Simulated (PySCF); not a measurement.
Gas-phase reaction: GeH4 + HCl + 4 NH2 ⇌ GeHCl + 4 NH3

Method: PySCF energies plus ideal-gas RRHO corrections (1 bar). † marks an energy on the PBE0/def2-TZVP geometry and frequencies; other levels use their own. CCSD(T) freezes the core. Open shells (unrestricted): NH2 (multiplicity 2); the rest are closed-shell singlets. Ge: all electrons, no relativistic terms. GeHCl: computed as isolated molecules; such fragments, hydroxides, amides, oligomers or adducts are transient or little studied in the gas. CCSD(T) isn't extrapolated to the basis-set limit.

HF/def2-TZVP† gives ΔH°(298 K) = -521 kJ.

Question: What do PBE/def2-SVP, PBE/def2-TZVP†, CCSD(T)/def2-TZVPP† give?

Answer: PBE/def2-SVP: -859 kJ; PBE/def2-TZVP†: -868 kJ; CCSD(T)/def2-TZVPP†: -814 kJ. For scale, ΔH°(298 K) is -521 kJ at this level, -861 kJ at ωB97M-V/def2-TZVP†, and runs from -1272 to -495 kJ over the 20 levels computed.
